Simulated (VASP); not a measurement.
**LaBi2ClO4: what each functional gives, and what it costs**

How does the gap of LaBi2ClO4 depend on the functional? The levels: LDA, PBEsol, r2SCAN, TB-mBJ, SCAN, AM05, HSE06, PBEsol + SOC and TB-mBJ + SOC. The start is a computed cell from the Materials Project.

Calculated with VASP 6.6.1; LDA; plane waves and PAW (La, Bi_d, Cl, O), in the first sound run; inputs show where later runs differ.

This is a report of a sequence of runs, with most program output left out.

## 1. Starting point

Symmetry: P4/mmm, No. 123, tetragonal system. Conventional cell: a = 3.989 Å, b = 3.989 Å, c = 9.333 Å, α = 90.00°, β = 90.00°, γ = 90.00°. La has 8 O at 2.50 Å nearest. Bi has 4 O at 2.27 Å nearest. Nearest to Cl lie 8 Bi at 3.50 Å. Nearest to O lie 2 Bi at 2.27 Å and 2 La at 2.50 Å. Farther neighbours and most contacts between anions are not listed.

Coordinates:

```xyz
8
Lattice="3.9889 0.0000 0.0000 0.0000 3.9889 0.0000 0.0000 0.0000 9.3332" Properties=species:S:1:pos:R:3 pbc="T T T"
La    0.0000    0.0000    0.0000
Bi    1.9944    1.9944    2.5981
Bi    1.9944    1.9944    6.7350
Cl    0.0000    0.0000    4.6666
O     0.0000    1.9944    1.5088
O     0.0000    1.9944    7.8244
O     1.9944    0.0000    1.5088
O     1.9944    0.0000    7.8244
```

## 2. Bands with LDA, k 4×4×2

Levels along the symmetry lines show where the bands peak and cross; KPOINTS_OPT computes them in the converged potential. LDA, the lowest rung, knows the local density alone.

INCAR reads:

```
SYSTEM = LaBi2ClO4
PREC = Accurate
ENCUT = 520
EDIFF = 1E-06
NELM = 100
ISMEAR = 0
SIGMA = 0.02
LREAL = .FALSE.
ALGO = Normal
GGA = CA
NBANDS = 56
LASPH = .TRUE.
LORBIT = 11
LWAVE = .FALSE.
LCHARG = .FALSE.
KPAR = 4
NCORE = 2
```

POSCAR reads:

```
LaBi2ClO4
1.0
    3.9888970000      0.0000000000      0.0000000000
    0.0000000000      3.9888970000      0.0000000000
    0.0000000000      0.0000000000      9.3331850000
La Bi Cl O
1 2 1 4
Direct
    0.0000000000      0.0000000000      0.0000000000
    0.5000000000      0.5000000000      0.2783770000
    0.5000000000      0.5000000000      0.7216230000
    0.0000000000      0.0000000000      0.5000000000
    0.0000000000      0.5000000000      0.1616560000
    0.0000000000      0.5000000000      0.8383440000
    0.5000000000      0.0000000000      0.1616560000
    0.5000000000      0.0000000000      0.8383440000
```

KPOINTS reads:

```
Automatic mesh
0
Gamma
4 4 2
0 0 0
```

KPOINTS_OPT reads:

```
Line mode
12
Line-mode
Reciprocal
  0.00000000   0.00000000   0.00000000 GAMMA
  0.00000000   0.50000000   0.00000000 X

  0.00000000   0.50000000   0.00000000 X
  0.50000000   0.50000000   0.00000000 M

  0.50000000   0.50000000   0.00000000 M
  0.00000000   0.00000000   0.00000000 GAMMA

  0.00000000   0.00000000   0.00000000 GAMMA
  0.00000000   0.00000000   0.50000000 Z

  0.00000000   0.00000000   0.50000000 Z
  0.00000000   0.50000000   0.50000000 R

  0.00000000   0.50000000   0.50000000 R
  0.50000000   0.50000000   0.50000000 A

  0.50000000   0.50000000   0.50000000 A
  0.00000000   0.00000000   0.50000000 Z

  0.00000000   0.50000000   0.00000000 X
  0.00000000   0.50000000   0.50000000 R

  0.50000000   0.50000000   0.00000000 M
  0.50000000   0.50000000   0.50000000 A
```

Potentials, in the order of the species: La, Bi_d, Cl and O (PBE family, release 64).

The run is started by

```console
$ mpirun -np 8 vasp_std
```

Run time: 41 s. Hardware: 8 MPI ranks of Intel Xeon 6975P-C (Granite Rapids), shared host; peak memory 2 GiB; 5.4 min of CPU time.

Spin-orbit coupling is off here; with elements this heavy it splits and shifts levels by tenths of an eV or more. The PAW data sets were made with PBE, though LDA sets exist; this is a small mismatch. At this level the cell is under a tension of 6.8 GPa, so at these settings it is away from equilibrium.

Numbers from this step:

- SCF cycles: 15
- electrons: 72
- bands: 56
- irreducible k-points: 12
- symmetry operations: 16
- free energy (TOTEN): -56.2759 eV
- Fermi energy: 4.316 eV
- pressure: -6.757 GPa
- metallic: no
- least gap on mesh and path: 1.186 eV
- least direct gap on mesh and path: 1.549 eV
- valence top at k: 0.5, 0, 0.5
- conduction bottom at k: 0, 0, 0
- least direct gap at k: 0, 0, 0

Electronic bands along the path, in eV, zero at the valence-band top; v1 is the highest filled band, c1 the lowest empty one:

| point | v4 | v3 | v2 | v1 | c1 | c2 | c3 | c4 |
| --- | --- | --- | --- | --- | --- | --- | --- | --- |
| Γ | -0.92 | -0.38 | -0.36 | -0.36 | 1.19 | 3.43 | 5.45 | 5.45 |
| 0.45 of the way | -0.76 | -0.53 | -0.53 | -0.19 | 2.58 | 3.69 | 4.35 | 5.37 |
| X | -0.69 | -0.52 | -0.31 | -0.22 | 3.22 | 4.33 | 5.09 | 5.09 |
| 0.45 of the way | -0.95 | -0.77 | -0.56 | -0.38 | 3.98 | 4.06 | 4.63 | 4.65 |
| M | -0.65 | -0.57 | -0.39 | -0.17 | 3.85 | 3.97 | 3.97 | 4.91 |
| 0.45 of the way | -0.75 | -0.55 | -0.49 | -0.21 | 3.14 | 4.38 | 4.52 | 4.82 |
| Γ | -0.92 | -0.38 | -0.36 | -0.36 | 1.19 | 3.43 | 5.45 | 5.45 |
| 0.55 of the way | -0.92 | -0.45 | -0.37 | -0.37 | 1.35 | 3.18 | 5.39 | 5.39 |
| Z | -0.92 | -0.51 | -0.37 | -0.37 | 1.49 | 2.98 | 5.37 | 5.37 |
| 0.45 of the way | -0.74 | -0.60 | -0.56 | -0.22 | 2.94 | 3.08 | 4.70 | 5.36 |
| R | -0.78 | -0.52 | -0.50 | 0.00 | 3.77 | 4.55 | 4.62 | 4.62 |
| 0.45 of the way | -0.88 | -0.79 | -0.60 | -0.36 | 4.22 | 4.26 | 4.27 | 4.28 |
| A | -0.65 | -0.57 | -0.39 | -0.17 | 4.03 | 4.03 | 4.58 | 4.80 |
| 0.45 of the way | -0.97 | -0.54 | -0.47 | -0.22 | 3.57 | 3.72 | 4.49 | 4.66 |
| Z | -0.92 | -0.51 | -0.37 | -0.37 | 1.49 | 2.98 | 5.37 | 5.37 |
| jump to X | -0.69 | -0.52 | -0.31 | -0.22 | 3.22 | 4.33 | 5.09 | 5.09 |
| 0.55 of the way | -0.73 | -0.52 | -0.45 | -0.06 | 3.48 | 4.42 | 4.84 | 4.87 |
| R | -0.78 | -0.52 | -0.50 | 0.00 | 3.77 | 4.55 | 4.62 | 4.62 |
| jump to M | -0.65 | -0.57 | -0.39 | -0.17 | 3.85 | 3.97 | 3.97 | 4.91 |
| 0.55 of the way | -0.65 | -0.57 | -0.39 | -0.17 | 4.00 | 4.00 | 4.16 | 4.88 |
| A | -0.65 | -0.57 | -0.39 | -0.17 | 4.03 | 4.03 | 4.58 | 4.80 |

Of the projections kept (La, Bi, Cl, O), the largest for each band there; the rest of the weight can lie on other orbitals:

| point | v4 | v3 | v2 | v1 | c1 | c2 | c3 | c4 |
| --- | --- | --- | --- | --- | --- | --- | --- | --- |
| Γ | O 0.91 | O 0.82 | O 0.90 | O 0.90 | Bi 0.82 | Bi 0.81 | La 0.89 | La 0.89 |
| X | O 0.64 | O 0.89 | O 0.75 | O 0.49 | Bi 0.53 | O 0.41 | Bi 0.61 | Bi 0.36 |
| M | O 0.96 | O 0.96 | O 0.91 | O 0.91 | La 0.56 | Bi 0.55 | Bi 0.55 | Bi 0.47 |
| Γ | O 0.91 | O 0.82 | O 0.90 | O 0.90 | Bi 0.82 | Bi 0.81 | La 0.89 | La 0.89 |
| Z | O 0.91 | O 0.83 | O 0.92 | O 0.92 | Bi 0.85 | Bi 0.73 | La 0.76 | La 0.76 |
| R | O 0.88 | O 0.89 | O 0.76 | O 0.52 | Bi 0.41 | Bi 0.52 | Bi 0.50 | O 0.39 |

Force by atom:

| atom | x (eV/Å) | y (eV/Å) | z (eV/Å) | size |
| --- | --- | --- | --- | --- |
| La1 | 0.000 | 0.000 | 0.000 | 0.000 |
| Bi2 | 0.000 | 0.000 | -0.477 | 0.477 |
| Bi3 | 0.000 | 0.000 | 0.477 | 0.477 |
| Cl4 | 0.000 | 0.000 | 0.000 | 0.000 |
| O5 | 0.000 | 0.000 | 0.098 | 0.098 |
| O6 | 0.000 | 0.000 | -0.098 | 0.098 |
| O7 | 0.000 | 0.000 | 0.098 | 0.098 |
| O8 | 0.000 | 0.000 | -0.098 | 0.098 |

The gap is 1.19 eV, indirect, from R to Γ.

## 3. Bands with PBEsol, k 4×4×2

This step: PBEsol; plane waves and PAW (La, Bi_d, Cl, O) (VASP 6.6.1).

PBEsol restores the gradient expansion of exchange and is tuned for the cells of solids.

Changes to INCAR since step 2:

```diff
@@ -9,3 +9,3 @@
 ALGO = Normal
-GGA = CA
+GGA = PS
 NBANDS = 56
```

POSCAR is that of step 2.

KPOINTS is that of step 2.

KPOINTS_OPT is that of step 2.

The run is started by

```console
$ mpirun -np 8 vasp_std
```

The job ended after 43 s (8 MPI ranks; peak memory 2.1 GiB; 5.7 min of CPU time).

The PAW data sets were made with PBE, which is usual practice but a small mismatch for other functionals. At this level the cell is under a tension of 4.1 GPa, so at these settings it is away from equilibrium.

This step gave:

* SCF cycles: 17
* free energy (TOTEN): -53.0205 eV
* Fermi energy: 4.599 eV
* pressure: -4.130 GPa
* least gap on mesh and path: 1.229 eV
* least direct gap on mesh and path: 1.578 eV

The electronic bands at the labelled points (eV, zero at the valence-band top; v1 is the highest filled band, c1 the lowest empty one):

| point | v4 | v3 | v2 | v1 | c1 | c2 | c3 | c4 |
| --- | --- | --- | --- | --- | --- | --- | --- | --- |
| Γ | -0.90 | -0.36 | -0.35 | -0.35 | 1.23 | 3.47 | 5.53 | 5.53 |
| 0.45 of the way | -0.76 | -0.52 | -0.52 | -0.18 | 2.62 | 3.74 | 4.40 | 5.45 |
| X | -0.69 | -0.52 | -0.29 | -0.22 | 3.26 | 4.38 | 5.14 | 5.15 |
| 0.45 of the way | -0.94 | -0.75 | -0.56 | -0.37 | 4.02 | 4.11 | 4.69 | 4.70 |
| M | -0.62 | -0.54 | -0.37 | -0.15 | 3.91 | 4.01 | 4.01 | 4.96 |
| 0.45 of the way | -0.76 | -0.53 | -0.48 | -0.20 | 3.19 | 4.43 | 4.56 | 4.88 |
| Γ | -0.90 | -0.36 | -0.35 | -0.35 | 1.23 | 3.47 | 5.53 | 5.53 |
| 0.55 of the way | -0.91 | -0.44 | -0.36 | -0.36 | 1.39 | 3.22 | 5.47 | 5.47 |
| Z | -0.91 | -0.49 | -0.36 | -0.36 | 1.53 | 3.02 | 5.45 | 5.45 |
| 0.45 of the way | -0.73 | -0.58 | -0.55 | -0.22 | 2.98 | 3.12 | 4.75 | 5.43 |
| R | -0.77 | -0.52 | -0.48 | 0.00 | 3.83 | 4.58 | 4.66 | 4.70 |
| 0.45 of the way | -0.87 | -0.78 | -0.60 | -0.35 | 4.28 | 4.31 | 4.32 | 4.32 |
| A | -0.62 | -0.54 | -0.37 | -0.15 | 4.07 | 4.07 | 4.65 | 4.86 |
| 0.45 of the way | -0.98 | -0.53 | -0.47 | -0.21 | 3.61 | 3.78 | 4.54 | 4.72 |
| Z | -0.91 | -0.49 | -0.36 | -0.36 | 1.53 | 3.02 | 5.45 | 5.45 |
| jump to X | -0.69 | -0.52 | -0.29 | -0.22 | 3.26 | 4.38 | 5.14 | 5.15 |
| 0.55 of the way | -0.73 | -0.52 | -0.44 | -0.06 | 3.53 | 4.48 | 4.88 | 4.93 |
| R | -0.77 | -0.52 | -0.48 | 0.00 | 3.83 | 4.58 | 4.66 | 4.70 |
| jump to M | -0.62 | -0.54 | -0.37 | -0.15 | 3.91 | 4.01 | 4.01 | 4.96 |
| 0.55 of the way | -0.62 | -0.54 | -0.37 | -0.15 | 4.05 | 4.05 | 4.22 | 4.91 |
| A | -0.62 | -0.54 | -0.37 | -0.15 | 4.07 | 4.07 | 4.65 | 4.86 |

Of the projections kept (La, Bi, Cl, O), the largest for each band there; the rest of the weight can lie on other orbitals:

| point | v4 | v3 | v2 | v1 | c1 | c2 | c3 | c4 |
| --- | --- | --- | --- | --- | --- | --- | --- | --- |
| Γ | O 0.91 | O 0.82 | O 0.90 | O 0.90 | Bi 0.82 | Bi 0.82 | La 0.89 | La 0.89 |
| X | O 0.68 | O 0.89 | O 0.75 | O 0.49 | Bi 0.54 | Bi 0.41 | Bi 0.37 | Bi 0.61 |
| M | O 0.96 | O 0.96 | O 0.91 | O 0.91 | La 0.56 | Bi 0.55 | Bi 0.55 | Bi 0.49 |
| Γ | O 0.91 | O 0.82 | O 0.90 | O 0.90 | Bi 0.82 | Bi 0.82 | La 0.89 | La 0.89 |
| Z | O 0.91 | O 0.83 | O 0.92 | O 0.92 | Bi 0.85 | Bi 0.73 | La 0.75 | La 0.75 |
| R | O 0.88 | O 0.89 | O 0.76 | O 0.52 | Bi 0.42 | Bi 0.52 | Bi 0.50 | O 0.39 |

Force by atom:

| atom | x (eV/Å) | y (eV/Å) | z (eV/Å) | size |
| --- | --- | --- | --- | --- |
| La1 | 0.000 | 0.000 | 0.000 | 0.000 |
| Bi2 | 0.000 | 0.000 | -0.278 | 0.278 |
| Bi3 | 0.000 | 0.000 | 0.278 | 0.278 |
| Cl4 | 0.000 | 0.000 | 0.000 | 0.000 |
| O5 | 0.000 | 0.000 | 0.089 | 0.089 |
| O6 | 0.000 | 0.000 | -0.089 | 0.089 |
| O7 | 0.000 | 0.000 | 0.089 | 0.089 |
| O8 | 0.000 | 0.000 | -0.089 | 0.089 |

The gap is 1.23 eV, indirect, from R to Γ. Against LDA that is +0.04 eV; the cost is about the same.

## 4. Bands with r2SCAN, k 4×4×2

This step: r2SCAN; plane waves and PAW (La, Bi_d, Cl, O) (VASP 6.6.1).

r2SCAN adds the kinetic-energy density, costs more than a GGA and is run with LASPH.

Changes to INCAR since step 3:

```diff
@@ -9,5 +9,5 @@
 ALGO = Normal
-GGA = PS
+METAGGA = R2SCAN
+LASPH = .TRUE.
 NBANDS = 56
-LASPH = .TRUE.
 LORBIT = 11
```

POSCAR is that of step 3.

KPOINTS is that of step 3.

KPOINTS_OPT is that of step 3.

The run is started by

```console
$ mpirun -np 8 vasp_std
```

Run time: 2 min. Hardware: 8 MPI ranks; peak memory 2 GiB.

At this level the cell is under a tension of 2.6 GPa, so at these settings it is away from equilibrium.

Electronic bands along the path, in eV, zero at the valence-band top; v1 is the highest filled band, c1 the lowest empty one:

| point | v4 | v3 | v2 | v1 | c1 | c2 | c3 | c4 |
| --- | --- | --- | --- | --- | --- | --- | --- | --- |
| Γ | -0.95 | -0.41 | -0.41 | -0.35 | 1.70 | 3.91 | 6.12 | 6.12 |
| 0.45 of the way | -0.81 | -0.58 | -0.54 | -0.17 | 3.05 | 4.24 | 4.98 | 6.02 |
| X | -0.76 | -0.58 | -0.29 | -0.21 | 3.83 | 4.87 | 5.69 | 5.71 |
| 0.45 of the way | -0.95 | -0.75 | -0.62 | -0.43 | 4.56 | 4.63 | 5.19 | 5.24 |
| M | -0.62 | -0.54 | -0.44 | -0.21 | 4.43 | 4.55 | 4.55 | 5.50 |
| 0.45 of the way | -0.77 | -0.57 | -0.49 | -0.27 | 3.68 | 4.99 | 5.10 | 5.44 |
| Γ | -0.95 | -0.41 | -0.41 | -0.35 | 1.70 | 3.91 | 6.12 | 6.12 |
| 0.55 of the way | -0.95 | -0.43 | -0.41 | -0.41 | 1.89 | 3.63 | 6.05 | 6.05 |
| Z | -0.95 | -0.49 | -0.41 | -0.41 | 2.06 | 3.40 | 6.03 | 6.03 |
| 0.45 of the way | -0.78 | -0.60 | -0.59 | -0.22 | 3.46 | 3.56 | 5.33 | 6.01 |
| R | -0.83 | -0.58 | -0.49 | 0.00 | 4.38 | 5.13 | 5.18 | 5.20 |
| 0.45 of the way | -0.88 | -0.78 | -0.66 | -0.42 | 4.78 | 4.86 | 4.86 | 4.86 |
| A | -0.62 | -0.54 | -0.44 | -0.21 | 4.60 | 4.60 | 5.09 | 5.43 |
| 0.45 of the way | -1.04 | -0.57 | -0.48 | -0.27 | 4.13 | 4.26 | 5.10 | 5.32 |
| Z | -0.95 | -0.49 | -0.41 | -0.41 | 2.06 | 3.40 | 6.03 | 6.03 |
| jump to X | -0.76 | -0.58 | -0.29 | -0.21 | 3.83 | 4.87 | 5.69 | 5.71 |
| 0.55 of the way | -0.80 | -0.58 | -0.44 | -0.06 | 4.09 | 4.97 | 5.43 | 5.47 |
| R | -0.83 | -0.58 | -0.49 | 0.00 | 4.38 | 5.13 | 5.18 | 5.20 |
| jump to M | -0.62 | -0.54 | -0.44 | -0.21 | 4.43 | 4.55 | 4.55 | 5.50 |
| 0.55 of the way | -0.62 | -0.54 | -0.44 | -0.21 | 4.58 | 4.58 | 4.72 | 5.46 |
| A | -0.62 | -0.54 | -0.44 | -0.21 | 4.60 | 4.60 | 5.09 | 5.43 |

Of the projections kept (La, Bi, Cl, O), the largest for each band there; the rest of the weight can lie on other orbitals:

| point | v4 | v3 | v2 | v1 | c1 | c2 | c3 | c4 |
| --- | --- | --- | --- | --- | --- | --- | --- | --- |
| Γ | O 0.92 | O 0.91 | O 0.91 | O 0.82 | Bi 0.83 | Bi 0.84 | La 0.89 | La 0.89 |
| X | O 0.71 | O 0.90 | O 0.75 | O 0.49 | Bi 0.56 | Bi 0.43 | Bi 0.40 | Bi 0.63 |
| M | O 0.96 | O 0.96 | O 0.91 | O 0.92 | La 0.58 | Bi 0.58 | Bi 0.58 | Bi 0.52 |
| Γ | O 0.92 | O 0.91 | O 0.91 | O 0.82 | Bi 0.83 | Bi 0.84 | La 0.89 | La 0.89 |
| Z | O 0.92 | O 0.83 | O 0.92 | O 0.92 | Bi 0.86 | Bi 0.75 | La 0.74 | La 0.74 |
| R | O 0.89 | O 0.90 | O 0.75 | O 0.52 | Bi 0.45 | Bi 0.54 | Bi 0.53 | O 0.38 |

The gap is 1.70 eV, indirect, from R to Γ. Against LDA that is +0.52 eV; this run took 3.0 times the core time.

## 5. Bands with TB-mBJ, k 4×4×2

This step: TB-mBJ; plane waves and PAW (La, Bi_d, Cl, O) (VASP 6.6.1).

TB-mBJ is a local potential fitted to gaps: it costs far less than a hybrid but gives no energy.

Changes to INCAR since step 4:

```diff
@@ -4,3 +4,3 @@
 EDIFF = 1E-06
-NELM = 100
+NELM = 150
 ISMEAR = 0
@@ -9,3 +9,3 @@
 ALGO = Normal
-METAGGA = R2SCAN
+METAGGA = MBJ
 LASPH = .TRUE.
```

POSCAR is that of step 4.

KPOINTS is that of step 4.

KPOINTS_OPT is that of step 4.

The run is started by

```console
$ mpirun -np 8 vasp_std
```

Run time: 4 min. Hardware: 8 MPI ranks; peak memory 2.2 GiB.

The electronic loop ended without reaching EDIFF, so its numbers are not used.

## 6. Bands with SCAN, k 4×4×2

This step: SCAN; plane waves and PAW (La, Bi_d, Cl, O) (VASP 6.6.1).

SCAN adds the kinetic-energy density; it is numerically more delicate than r2SCAN.

Changes to INCAR since step 5:

```diff
@@ -4,3 +4,3 @@
 EDIFF = 1E-06
-NELM = 150
+NELM = 100
 ISMEAR = 0
@@ -9,3 +9,3 @@
 ALGO = Normal
-METAGGA = MBJ
+METAGGA = SCAN
 LASPH = .TRUE.
```

POSCAR is that of step 5.

KPOINTS is that of step 5.

KPOINTS_OPT is that of step 5.

The run is started by

```console
$ mpirun -np 8 vasp_std
```

Run time: 2.1 min. Hardware: 8 MPI ranks; peak memory 2.1 GiB.

At this level the cell is under a tension of 3.0 GPa, so at these settings it is away from equilibrium.

Electronic bands along the path, in eV, zero at the valence-band top; v1 is the highest filled band, c1 the lowest empty one:

| point | v4 | v3 | v2 | v1 | c1 | c2 | c3 | c4 |
| --- | --- | --- | --- | --- | --- | --- | --- | --- |
| Γ | -0.96 | -0.43 | -0.43 | -0.36 | 1.57 | 3.81 | 5.98 | 5.98 |
| 0.45 of the way | -0.83 | -0.60 | -0.56 | -0.18 | 2.93 | 4.10 | 4.80 | 5.90 |
| X | -0.78 | -0.60 | -0.29 | -0.22 | 3.65 | 4.75 | 5.49 | 5.52 |
| 0.45 of the way | -0.96 | -0.75 | -0.64 | -0.46 | 4.37 | 4.46 | 5.05 | 5.09 |
| M | -0.64 | -0.55 | -0.46 | -0.24 | 4.30 | 4.35 | 4.35 | 5.29 |
| 0.45 of the way | -0.78 | -0.59 | -0.50 | -0.29 | 3.50 | 4.84 | 4.91 | 5.25 |
| Γ | -0.96 | -0.43 | -0.43 | -0.36 | 1.57 | 3.81 | 5.98 | 5.98 |
| 0.55 of the way | -0.97 | -0.44 | -0.44 | -0.44 | 1.75 | 3.54 | 5.94 | 5.94 |
| Z | -0.97 | -0.51 | -0.44 | -0.44 | 1.91 | 3.31 | 5.92 | 5.92 |
| 0.45 of the way | -0.80 | -0.63 | -0.60 | -0.23 | 3.33 | 3.44 | 5.15 | 5.87 |
| R | -0.85 | -0.61 | -0.50 | 0.00 | 4.21 | 4.92 | 5.03 | 5.12 |
| 0.45 of the way | -0.90 | -0.78 | -0.68 | -0.44 | 4.63 | 4.65 | 4.68 | 4.68 |
| A | -0.64 | -0.55 | -0.46 | -0.24 | 4.40 | 4.40 | 5.03 | 5.22 |
| 0.45 of the way | -1.07 | -0.59 | -0.48 | -0.30 | 3.95 | 4.10 | 4.90 | 5.16 |
| Z | -0.97 | -0.51 | -0.44 | -0.44 | 1.91 | 3.31 | 5.92 | 5.92 |
| jump to X | -0.78 | -0.60 | -0.29 | -0.22 | 3.65 | 4.75 | 5.49 | 5.52 |
| 0.55 of the way | -0.82 | -0.61 | -0.45 | -0.06 | 3.91 | 4.85 | 5.24 | 5.36 |
| R | -0.85 | -0.61 | -0.50 | 0.00 | 4.21 | 4.92 | 5.03 | 5.12 |
| jump to M | -0.64 | -0.55 | -0.46 | -0.24 | 4.30 | 4.35 | 4.35 | 5.29 |
| 0.55 of the way | -0.64 | -0.55 | -0.46 | -0.24 | 4.38 | 4.38 | 4.61 | 5.25 |
| A | -0.64 | -0.55 | -0.46 | -0.24 | 4.40 | 4.40 | 5.03 | 5.22 |

Of the projections kept (La, Bi, Cl, O), the largest for each band there; the rest of the weight can lie on other orbitals:

| point | v4 | v3 | v2 | v1 | c1 | c2 | c3 | c4 |
| --- | --- | --- | --- | --- | --- | --- | --- | --- |
| Γ | O 0.92 | O 0.91 | O 0.91 | O 0.82 | Bi 0.83 | Bi 0.83 | Bi 0.73 | Bi 0.73 |
| X | O 0.71 | O 0.90 | O 0.74 | O 0.49 | Bi 0.56 | Bi 0.43 | Bi 0.65 | Bi 0.44 |
| M | O 0.96 | O 0.96 | O 0.91 | O 0.92 | La 0.56 | Bi 0.57 | Bi 0.57 | Bi 0.54 |
| Γ | O 0.92 | O 0.91 | O 0.91 | O 0.82 | Bi 0.83 | Bi 0.83 | Bi 0.73 | Bi 0.73 |
| Z | O 0.92 | O 0.83 | O 0.92 | O 0.92 | Bi 0.86 | Bi 0.75 | La 0.48 | La 0.48 |
| R | O 0.89 | O 0.90 | O 0.75 | O 0.52 | Bi 0.45 | Bi 0.54 | Bi 0.51 | O 0.41 |

The gap is 1.57 eV, indirect, from R to Γ. Against LDA that is +0.38 eV; this run took 3.1 times the core time.

(Continued in part 2 of 2.)

[Lines on the potential files, build, host, timing and source positions are cut from VASP's logs without a mark.]

[Logs are printed without paths, hosts, clocks, repeated set-up lines and the standing remarks that a program may print on its own settings, such as how far it seeks lower states.]

[Hosts, paths, dates, database ids (printed as entryN), source tags and the programs' standing remarks are cut or masked in the printed files.]

[A measured line is paired with the nearest computed mode of its activity, which favours agreement.]

[In band tables of VASP the shares of atoms and orbitals are scaled to a sum of 1 inside the atoms' spheres.]
